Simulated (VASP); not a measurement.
# HfCoN2 with LDA + U: from relaxation to properties, part 2 of 8

Wanted: the relaxed cell of HfCoN2 and its properties. The cell is invented: it takes the structure of a Materials Project entry for HfTiN2 (space group 166 there), with some of its atoms replaced by other elements, volume scaled by an estimate. It may not be a known or stable phase. Left out of this account: 1 further run (optics: it ended just at its time limit, and its output was not read). The atoms of the start are displaced at random from the sites of a R-3m cell.

VASP 6.6.1, plane waves and PAW; the level of theory is named at each step.

Still holding for the runs below: The cell holds one magnetic atom, so no antiferromagnetic order fits into it. The valence top and the conduction bottom belong to opposite spins.

So far: The structure; Rough relaxation of the start cell.

## 2. Rough relaxation of the start cell (continued)

Level of this step: LDA, DFT+U (Co d 6.2 eV, Hf d 7 eV), spin-polarised from a ferromagnetic start (one magnetic atom a cell); plane waves and PAW (Hf_pv, Co, N); invented cell (VASP).

Relaxation path:

```tsv
step	energy less that of the first step (eV)	largest force (eV/Å)	pressure (GPa)	volume (Å³)
1	0.0000	0.7273	21.09	40.41
2	0.0392	1.0650	-21.33	48.61
3	-0.3071	0.7394	-3.34	44.18
4	-0.3073	0.7290	-2.57	44.07
5	-0.3495	0.1403	0.69	43.60
6	-0.3503	0.0856	0.12	43.66
7	-0.3506	0.0307	-0.04	43.70
```

```tsv
cell as run	before	after	change
a (Å)	5.260	5.222	-0.7 %
b (Å)	5.260	5.229	-0.6 %
c (Å)	5.260	5.232	-0.5 %
α (°)	33.93	35.81	+5.5 %
β (°)	33.93	35.80	+5.5 %
γ (°)	33.93	35.79	+5.5 %
volume (Å³/atom)	10.10	10.93	+8.1 %
```

The atoms that moved most (Å, as changes of fractional coordinates times the final cell):

```tsv
atom	dx	dy	dz	length
N4	-0.009	-0.001	-0.039	0.040
N3	0.002	0.011	0.035	0.037
Hf1	0.009	-0.008	0.018	0.022
Co2	-0.002	-0.002	-0.015	0.015
```

Final coordinates:

```xyz
4
Lattice="1.5997 0.9215 4.8844 -1.6118 0.9233 4.8877 -0.0045 -1.8620 4.8890" Properties=species:S:1:pos:R:3 pbc="T T T"
Hf   -0.0020    0.0007    0.0107
Co   -0.0060   -0.0076    7.3441
N    -0.0086   -0.0075    3.6834
N    -0.0098   -0.0086   10.9971
```

This step gave:

* electrons: 29
* bands: 22
* irreducible k-points: 112
* symmetry operations: 1
* free energy (TOTEN): -33.03 eV
* Fermi energy: 7.745 eV
* pressure: -0.04210 GPa
* moment of the cell, from the last line of the log: 3 μB
* metallic: no
* valence top at k: 0, 0.1667, 0.1667
* conduction bottom at k: 0.5, 0.5, 0
* least direct gap on the k-mesh, within one spin: 2.204 eV
* SCF cycles over all ionic steps: 67
* gap on the k-mesh: 1.393 eV

Spin moment in the PAW sphere by atom:

```tsv
atom	spin moment in the PAW sphere (μB)
Hf1	0.06
Co2	2.70
N3	0.10
N4	0.10
```

It ends with a largest force of 0.031 eV/Å and a pressure of -0.04 GPa.

## 3. Full relaxation (LDA + U)

Properties are meant for the cell that this level of theory prefers, so cell and atoms are relaxed first (ISIF = 3) until forces and stress are small; EDIFFG sets the threshold.

File INCAR:

```
SYSTEM = HfCoN2
PREC = Accurate
ENCUT = 520
EDIFF = 1E-06
NELM = 100
ISMEAR = -1
SIGMA = 0.05
LREAL = .FALSE.
ALGO = Normal
GGA = CA
NBANDS = 22
ISPIN = 2
MAGMOM = 0 2 0 0
LDAU = .TRUE.
LDAUTYPE = 2
LDAUL = 2 2 -1
LDAUU = 7 6.2 0
LDAUJ = 0 0 0
LDAUPRINT = 1
LASPH = .TRUE.
LMAXMIX = 4
LORBIT = 11
LWAVE = .FALSE.
LCHARG = .FALSE.
KPAR = 2
IBRION = 2
NSW = 60
ISIF = 3
EDIFFG = -0.01
```

File POSCAR:

```
HfCoN2
1.0
    2.7807111700     -1.6079016600      0.0000000000
    2.7807111700      1.6079016600      0.0000000000
   -1.8391458600      0.0000000000      4.8870054000
Hf Co N
1 1 2
Direct
    0.0004793580      0.0004793580      0.0021850280
    0.4999938470      0.4999938470      0.5027772660
    0.2517183690      0.2517183690      0.7537062870
    0.7488056490      0.7488056490      0.2502604190
```

File KPOINTS:

```
Automatic mesh
0
Gamma
7 7 4
0 0 0
```

PAW data sets: Hf_pv, Co and N (LDA family, release 64).

The cell reached was symmetrised within 0.01 Å before this step, which raises the operations from 1 to 2, which the run then keeps.

The run is started by

```
> mpirun -np 2 vasp_std
```

The log of the run:

```text
[... set-up lines as in an earlier step ...]
 entering main loop
       N       E                     dE             d eps       ncg     rms          rms(c)
DAV:   1     0.187417517780E+03    0.18742E+03   -0.14190E+04  5304   0.141E+03
DAV:   2    -0.209730495746E+02   -0.20839E+03   -0.19371E+03  5640   0.344E+02
DAV:   3    -0.383051280642E+02   -0.17332E+02   -0.16896E+02  6552   0.979E+01
DAV:   4    -0.386841866443E+02   -0.37906E+00   -0.37830E+00  6206   0.146E+01
DAV:   5    -0.386935543871E+02   -0.93677E-02   -0.93655E-02  6784   0.233E+00    0.613E+01
DAV:   6    -0.338238138817E+02    0.48697E+01   -0.63417E+01  7580   0.100E+02    0.505E+01
DAV:   7    -0.322250089213E+02    0.15988E+01   -0.36126E+01  6520   0.100E+02    0.450E+01
DAV:   8    -0.321741679527E+02    0.50841E-01   -0.37505E+00  7282   0.264E+01    0.205E+01
DAV:   9    -0.325694807148E+02   -0.39531E+00   -0.70071E+00  7938   0.316E+01    0.520E+00
DAV:  10    -0.328132250342E+02   -0.24374E+00   -0.68342E-01  6844   0.776E+00    0.236E+00
DAV:  11    -0.329667984062E+02   -0.15357E+00   -0.20611E-01  7158   0.413E+00    0.123E+00
DAV:  12    -0.330033642015E+02   -0.36566E-01   -0.48765E-02  7708   0.233E+00    0.608E-01
DAV:  13    -0.330148183787E+02   -0.11454E-01   -0.22991E-02  8328   0.134E+00    0.353E-01
DAV:  14    -0.330282127030E+02   -0.13394E-01   -0.38604E-02  7374   0.138E+00    0.247E-01
DAV:  15    -0.330317123472E+02   -0.34996E-02   -0.88581E-03  7964   0.971E-01    0.163E-01
DAV:  16    -0.330335406519E+02   -0.18283E-02   -0.10639E-02  7040   0.758E-01    0.622E-02
DAV:  17    -0.330338091755E+02   -0.26852E-03   -0.14140E-03  8334   0.284E-01    0.356E-02
DAV:  18    -0.330338856884E+02   -0.76513E-04   -0.43786E-04  7768   0.160E-01    0.155E-02
DAV:  19    -0.330339059994E+02   -0.20311E-04   -0.11731E-04  8158   0.759E-02    0.114E-02
DAV:  20    -0.330339160846E+02   -0.10085E-04   -0.47990E-05  6482   0.471E-02    0.810E-03
DAV:  21    -0.330339273096E+02   -0.11225E-04   -0.57368E-05  5964   0.490E-02    0.767E-03
DAV:  22    -0.330339395347E+02   -0.12225E-04   -0.80998E-05  6462   0.577E-02    0.667E-03
DAV:  23    -0.330339641283E+02   -0.24594E-04   -0.41911E-04  6906   0.131E-01    0.758E-03
DAV:  24    -0.330339833834E+02   -0.19255E-04   -0.34753E-04  7612   0.118E-01    0.648E-03
DAV:  25    -0.330339948071E+02   -0.11424E-04   -0.14639E-04  7712   0.751E-02    0.479E-03
DAV:  26    -0.330340050750E+02   -0.10268E-04   -0.14877E-04  6402   0.761E-02    0.430E-03
DAV:  27    -0.330340197901E+02   -0.14715E-04   -0.47271E-04  6806   0.137E-01    0.394E-03
DAV:  28    -0.330340294307E+02   -0.96406E-05   -0.32572E-04  7754   0.112E-01    0.301E-03
DAV:  29    -0.330340356226E+02   -0.61919E-05   -0.22999E-04  7424   0.933E-02    0.240E-03
DAV:  30    -0.330340398879E+02   -0.42653E-05   -0.38097E-04  6882   0.122E-01    0.204E-03
DAV:  31    -0.330340411461E+02   -0.12582E-05   -0.97001E-05  7216   0.598E-02    0.156E-03
DAV:  32    -0.330340413414E+02   -0.19526E-06   -0.51678E-06  4568   0.137E-02
   1 F= -.33034041E+02 E0= -.33034041E+02  d E =-.330340E+02  mag=     3.0000
 curvature:   0.00 expect dE= 0.000E+00 dE for cont linesearch  0.000E+00
 trial: gam= 0.00000 g(F)=  0.111E-03 g(S)=  0.116E-03 ort = 0.000E+00 (trialstep = 0.100E+01)
 search vector abs. value=  0.226E-03
 bond charge predicted
       N       E                     dE             d eps       ncg     rms          rms(c)
DAV:   1    -0.330345047564E+02   -0.46361E-03   -0.34178E-02  5924   0.181E+00    0.396E-01
DAV:   2    -0.330341888299E+02    0.31593E-03   -0.31265E-03  6600   0.957E-01    0.191E-01
DAV:   3    -0.330341293946E+02    0.59435E-04   -0.24119E-04  7952   0.317E-01    0.116E-01
DAV:   4    -0.330341177650E+02    0.11630E-04   -0.48625E-05  7012   0.547E-02    0.479E-02
DAV:   5    -0.330341107503E+02    0.70147E-05   -0.14241E-05  7678   0.702E-02    0.385E-02
DAV:   6    -0.330341106804E+02    0.69949E-07   -0.31495E-06  5220   0.229E-02
   2 F= -.33034111E+02 E0= -.33034111E+02  d E =-.693390E-04  mag=     3.0000
[...]
3 F= -.33034123E+02 E0= -.33034123E+02  d E =-.821140E-04  mag=     3.0000
[...]
4 F= -.33034193E+02 E0= -.33034193E+02  d E =-.697089E-04  mag=     3.0000
[...]
5 F= -.33034199E+02 E0= -.33034199E+02  d E =-.759690E-04  mag=     3.0000
[...]
6 F= -.33034227E+02 E0= -.33034227E+02  d E =-.276264E-04  mag=     3.0000
[...]
7 F= -.33034228E+02 E0= -.33034228E+02  d E =-.287054E-04  mag=     3.0000
[...]
8 F= -.33034228E+02 E0= -.33034228E+02  d E =-.288189E-04  mag=     3.0000
 curvature:  -0.45 expect dE=-0.643E-05 dE for cont linesearch -0.774E-08
 trial: gam= 0.22903 g(F)=  0.101E-04 g(S)=  0.412E-05 ort =-0.117E-05 (trialstep = 0.886E+00)
 search vector abs. value=  0.178E-04
 bond charge predicted
       N       E                     dE             d eps       ncg     rms          rms(c)
DAV:   1    -0.330342381050E+02   -0.93783E-05   -0.24587E-03  5292   0.367E-01    0.640E-02
DAV:   2    -0.330342369738E+02    0.11312E-05   -0.75915E-05  7262   0.130E-01    0.323E-02
DAV:   3    -0.330342362623E+02    0.71148E-06   -0.48749E-06  6562   0.417E-02
   9 F= -.33034236E+02 E0= -.33034236E+02  d E =-.801893E-05  mag=     3.0000
 trial-energy change:   -0.000008  1 .order   -0.000008   -0.000012   -0.000003
 step:   1.2248(harm=  1.2248)  dis= 0.00041  next Energy=   -33.034237 (dE=-0.853E-05)
 reached required accuracy - stopping structural energy minimisation
```

It took 5.6 min on 2 MPI ranks of AMD EPYC 7R43, shared host; peak memory 0.38 GiB; 11 min of CPU time.

From OUTCAR (step 3):

```text
  LATTYP: Found a base centered monoclinic cell.
 ALAT       =     5.5614223400
 B/A-ratio  =     0.5782339703
 C/A-ratio  =     0.9388994792
 COS(beta)  =    -0.3522177177

 Subroutine GETGRP returns: Found  2 space group operations
 (whereof  2 operations were pure point group operations)

The static configuration has the point symmetry C_1h.

 Found     60 irreducible k-points:

   k-points           NKPTS =     60   k-points in BZ     NKDIM =     60   number of bands    NBANDS=     22

   dimension x,y,z NGX =    24 NGY =   24 NGZ =   40
   dimension x,y,z NGXF=    48 NGYF=   48 NGZF=   80

   ENCUT  =  520.0 eV  38.22 Ry    6.18 a.u.   5.97  5.97  9.71*2*pi/ulx,y,z

   NELECT =      29.0000    total number of electrons

atom =   1  type =  1  l = 2

 onsite density matrix

spin component  1

  0.1459  0.0691  0.0000  0.0000  0.0000
  0.0691  0.1656  0.0000  0.0000  0.0000
  0.0000  0.0000  0.0821 -0.0002  0.0001
  0.0000  0.0000 -0.0002  0.1658 -0.0692
  0.0000  0.0000  0.0001 -0.0692  0.1457

spin component  2

  0.1403  0.0615  0.0000  0.0000  0.0000
  0.0615  0.1589  0.0000  0.0000  0.0000
  0.0000  0.0000  0.0780 -0.0002  0.0000
  0.0000  0.0000 -0.0002  0.1591 -0.0616
  0.0000  0.0000  0.0000 -0.0616  0.1401

 occupancies and eigenvectors

  o =  0.0780  v =  0.0000  0.0000  0.0000  0.0000  0.0000  0.0000  0.0000  0.9999  0.0093  0.0088      0.0000  0.0000  0.0000  0.0000  0.0000  0.0000  0.0000  0.0000  0.0000  0.0000
  o =  0.0821  v =  0.0000  0.0000  0.9999  0.0100  0.0097  0.0000  0.0000  0.0000  0.0000  0.0000      0.0000  0.0000  0.0000  0.0000  0.0000  0.0000  0.0000  0.0000  0.0000  0.0000
  o =  0.0859  v =  0.0000  0.0000 -0.0139  0.6542  0.7562  0.0000  0.0000  0.0000  0.0000  0.0000      0.0000  0.0000  0.0000  0.0000  0.0000  0.0000  0.0000  0.0000  0.0000  0.0000
  o =  0.0860  v = -0.7552  0.6555  0.0000  0.0000  0.0000  0.0000  0.0000  0.0000  0.0000  0.0000      0.0000  0.0000  0.0000  0.0000  0.0000  0.0000  0.0000  0.0000  0.0000  0.0000
  o =  0.0872  v =  0.0000  0.0000  0.0000  0.0000  0.0000  0.0000  0.0000 -0.0127  0.6509  0.7591      0.0000  0.0000  0.0000  0.0000  0.0000  0.0000  0.0000  0.0000  0.0000  0.0000
  o =  0.0874  v =  0.0000  0.0000  0.0000  0.0000  0.0000 -0.7580  0.6523  0.0000  0.0000  0.0000      0.0000  0.0000  0.0000  0.0000  0.0000  0.0000  0.0000  0.0000  0.0000  0.0000
  o =  0.2118  v =  0.0000  0.0000  0.0000  0.0000  0.0000  0.6523  0.7580  0.0000  0.0000  0.0000      0.0000  0.0000  0.0000  0.0000  0.0000  0.0000  0.0000  0.0000  0.0000  0.0000
  o =  0.2119  v =  0.0000  0.0000  0.0000  0.0000  0.0000  0.0000  0.0000  0.0013 -0.7591  0.6510      0.0000  0.0000  0.0000  0.0000  0.0000  0.0000  0.0000  0.0000  0.0000  0.0000
  o =  0.2256  v =  0.6555  0.7552  0.0000  0.0000  0.0000  0.0000  0.0000  0.0000  0.0000  0.0000      0.0000  0.0000  0.0000  0.0000  0.0000  0.0000  0.0000  0.0000  0.0000  0.0000
  o =  0.2257  v =  0.0000  0.0000  0.0012 -0.7563  0.6543  0.0000  0.0000  0.0000  0.0000  0.0000      0.0000  0.0000  0.0000  0.0000  0.0000  0.0000  0.0000  0.0000  0.0000  0.0000

atom =   2  type =  2  l = 2

 onsite density matrix

spin component  1

  0.9817  0.0258  0.0000  0.0000  0.0000
  0.0258  1.0040  0.0000  0.0000  0.0000
  0.0000  0.0000  0.9707 -0.0002  0.0001
  0.0000  0.0000 -0.0002  1.0047 -0.0260
  0.0000  0.0000  0.0001 -0.0260  0.9817

spin component  2

  0.5181 -0.3965  0.0000  0.0000  0.0000
 -0.3965  0.5882  0.0000  0.0000  0.0000
  0.0000  0.0000  0.0488  0.0044  0.0045
  0.0000  0.0000  0.0044  0.5864  0.3957
  0.0000  0.0000  0.0045  0.3957  0.5223

 occupancies and eigenvectors

  o =  0.0487  v =  0.0000  0.0000  0.0000  0.0000  0.0000  0.0000  0.0000  1.0000 -0.0031 -0.0068      0.0000  0.0000  0.0000  0.0000  0.0000  0.0000  0.0000  0.0000  0.0000  0.0000
  o =  0.1551  v =  0.0000  0.0000  0.0000  0.0000  0.0000 -0.7376 -0.6752  0.0000  0.0000  0.0000      0.0000  0.0000  0.0000  0.0000  0.0000  0.0000  0.0000  0.0000  0.0000  0.0000
  o =  0.1574  v =  0.0000  0.0000  0.0000  0.0000  0.0000  0.0000  0.0000  0.0029 -0.6780  0.7351      0.0000  0.0000  0.0000  0.0000  0.0000  0.0000  0.0000  0.0000  0.0000  0.0000
  o =  0.9512  v =  0.0000  0.0000  0.0000  0.0000  0.0000 -0.6752  0.7376  0.0000  0.0000  0.0000      0.0000  0.0000  0.0000  0.0000  0.0000  0.0000  0.0000  0.0000  0.0000  0.0000
  o =  0.9514  v =  0.0000  0.0000  0.0000  0.0000  0.0000  0.0000  0.0000 -0.0069 -0.7351 -0.6779      0.0000  0.0000  0.0000  0.0000  0.0000  0.0000  0.0000  0.0000  0.0000  0.0000
  o =  0.9648  v =  0.0000  0.0000  0.0025  0.5455  0.8381  0.0000  0.0000  0.0000  0.0000  0.0000      0.0000  0.0000  0.0000  0.0000  0.0000  0.0000  0.0000  0.0000  0.0000  0.0000
  o =  0.9648  v = -0.8359  0.5488  0.0000  0.0000  0.0000  0.0000  0.0000  0.0000  0.0000  0.0000      0.0000  0.0000  0.0000  0.0000  0.0000  0.0000  0.0000  0.0000  0.0000  0.0000
  o =  0.9707  v =  0.0000  0.0000 -1.0000 -0.0015  0.0039  0.0000  0.0000  0.0000  0.0000  0.0000      0.0000  0.0000  0.0000  0.0000  0.0000  0.0000  0.0000  0.0000  0.0000  0.0000
  o =  1.0210  v =  0.5488  0.8359  0.0000  0.0000  0.0000  0.0000  0.0000  0.0000  0.0000  0.0000      0.0000  0.0000  0.0000  0.0000  0.0000  0.0000  0.0000  0.0000  0.0000  0.0000
  o =  1.0216  v =  0.0000  0.0000  0.0034 -0.8381  0.5455  0.0000  0.0000  0.0000  0.0000  0.0000      0.0000  0.0000  0.0000  0.0000  0.0000  0.0000  0.0000  0.0000  0.0000  0.0000

 E-fermi :   7.7302

 spin component 1
 k-point     1 :       0.0000    0.0000    0.0000
  band No.  band energies     occupation
    ...
     12       4.6314      1.00000
     13       4.6396      1.00000
     14       6.2427      1.00000
     15       6.2476      1.00000
     16       6.5535      1.00000
     17      10.7132      0.00000
     18      11.2678      0.00000
     19      11.2783      0.00000
     20      12.3425      0.00000
     21      12.4322      0.00000
    ...

 k-point     2 :       0.1429   -0.0000    0.0000
  band No.  band energies     occupation
    ...
     12       3.8412      1.00000
     13       4.6202      1.00000
     14       5.2861      1.00000
     15       6.1266      1.00000
     16       6.8845      1.00000
     17      10.6938      0.00000
     18      11.7561      0.00000
     19      11.7770      0.00000
     20      12.2982      0.00000
     21      13.3320      0.00000
    ...

 k-point     3 :       0.2857   -0.0000    0.0000
  band No.  band energies     occupation
    ...
     12       3.3164      1.00000
     13       4.1446      1.00000
     14       4.2835      1.00000
     15       6.2254      1.00000
     16       6.2863      1.00000
     17      10.2132      0.00000
     18      12.3879      0.00000
     19      12.8301      0.00000
     20      13.1473      0.00000
     21      15.1909      0.00000
    ...

 k-point     4 :       0.4286    0.0000    0.0000
  band No.  band energies     occupation
    ...
     12       2.8304      1.00000
     13       3.7833      1.00000
     14       3.9893      1.00000
     15       6.0185      1.00000
     16       6.4988      1.00000
     17       9.8717      0.00000
     18      13.4213      0.00000
     19      13.8612      0.00000
     20      13.8827      0.00000
     21      15.5783      0.00000
    ...

  Total        0.0144619     -0.0024781      0.0060400      0.0000000      0.0000000     -0.0119373
  in kB        0.5297166     -0.0907706      0.2212366      0.0000000      0.0000000     -0.4372434
  external PRESSURE =       0.2200609 kB  Pullay stress =       0.0000000 kB

  energy-cutoff  :      520.00
  volume of cell :       43.74
      direct lattice vectors                 reciprocal lattice vectors
     2.782515056 -1.607992635 -0.002344257     0.179750672 -0.310946698  0.067804699
     2.782515056  1.607992635 -0.002344257     0.179750672  0.310946698  0.067804699
    -1.844453100  0.000000000  4.889656452     0.000172356  0.000000000  0.204578361

 POSITION                                       TOTAL-FORCE (eV/Angst)
 -----------------------------------------------------------------------------------
     -0.00268      0.00000      0.01070         0.000181      0.000000      0.005964
      1.85744      0.00000      2.45317        -0.000312      0.000000     -0.000725
      0.00710      0.00000      3.68593        -0.003297      0.000000     -0.001222
      3.70808      0.00000      1.22131         0.003428      0.000000     -0.004016
 -----------------------------------------------------------------------------------
    total drift:                               -0.001573      0.000000     -0.001976

  FREE ENERGIE OF THE ION-ELECTRON SYSTEM (eV)
  ---------------------------------------------------
  free  energy   TOTEN  =       -33.0342362623 eV

  energy  without entropy=      -33.0342362515  energy(sigma->0) =      -33.03423626

 total charge
# of ion       s       p       d       tot
------------------------------------------
    1        0.356   6.738   1.344   8.438
    2        0.331   0.416   7.179   7.927
    3        1.223   2.482   0.000   3.705
    4        1.223   2.482   0.000   3.704
--------------------------------------------------
tot          3.133  12.118   8.523  23.774

 magnetization (x)
# of ion       s       p       d       tot
------------------------------------------
    1        0.008   0.019   0.028   0.055
    2        0.012   0.012   2.675   2.699
    3        0.014   0.085   0.000   0.099
    4        0.014   0.085   0.000   0.099
--------------------------------------------------
tot          0.048   0.202   2.704   2.953

[... 1 part as in an earlier step ...]

[... 11 further parts left out ...]
```

The run keeps the 2 symmetry operations of its start, so it cannot find a distortion of lower symmetry.

The steps of the relaxation:

```tsv
step	energy less that of the first step (eV)	largest force (eV/Å)	pressure (GPa)	volume (Å³)
1	0.0000	0.0327	0.20	43.70
2	-0.0001	0.0254	-0.25	43.79
3	-0.0001	0.0252	-0.18	43.76
4	-0.0002	0.0149	-0.05	43.75
5	-0.0002	0.0197	-0.05	43.75
6	-0.0002	0.0126	0.06	43.73
7	-0.0002	0.0125	0.05	43.73
8	-0.0002	0.0118	0.04	43.73
9	-0.0002	0.0060	0.02	43.74
```

```tsv
cell as run	before	after	change
a (Å)	3.212	3.214	+0.1 %
b (Å)	3.212	3.214	+0.1 %
c (Å)	5.222	5.226	+0.1 %
α (°)	107.75	107.83	+0.1 %
β (°)	107.75	107.83	+0.1 %
γ (°)	60.08	60.05	-0.0 %
volume (Å³/atom)	10.93	10.94	+0.1 %
```

The relaxed structure:

```
Hf Co N
1.0
     2.78252   -1.60799   -0.00234
     2.78252    1.60799   -0.00234
    -1.84445    0.00000    4.88966
Hf Co N
1 1 2
Cartesian
  -0.0027 0.0000 0.0107
  1.8574 0.0000 2.4532
  0.0071 0.0000 3.6859
  3.7081 0.0000 1.2213
```

A gap read on the k-mesh alone can miss the band edges.

This step gave:

- irreducible k-points: 60
- symmetry operations: 2
- Fermi energy: 7.730 eV
- pressure: 0.02201 GPa
- valence top at k: 0.1429, 0.1429, 0
- conduction bottom at k: 0.4286, 0, 0.5
- least direct gap on the k-mesh, within one spin: 2.203 eV
- SCF cycles over all ionic steps: 64
- gap on the k-mesh: 1.522 eV

It ends with a largest force of 0.006 eV/Å and a pressure of 0.02 GPa.

[end of part 2 of 8]

[Lines on the potential files, build, host, timing and source positions are cut from VASP's logs without a mark.]

[Logs are printed without paths, hosts, clocks, repeated set-up lines and the standing remarks that a program may print on its own settings, such as how far it seeks lower states.]

[Hosts, paths, dates, database ids (printed as entryN), source tags and the programs' standing remarks are cut or masked in the printed files.]

[A measured line is paired with the nearest computed mode of its activity, which favours agreement.]

[In band tables of VASP the shares of atoms and orbitals are scaled to a sum of 1 inside the atoms' spheres.]
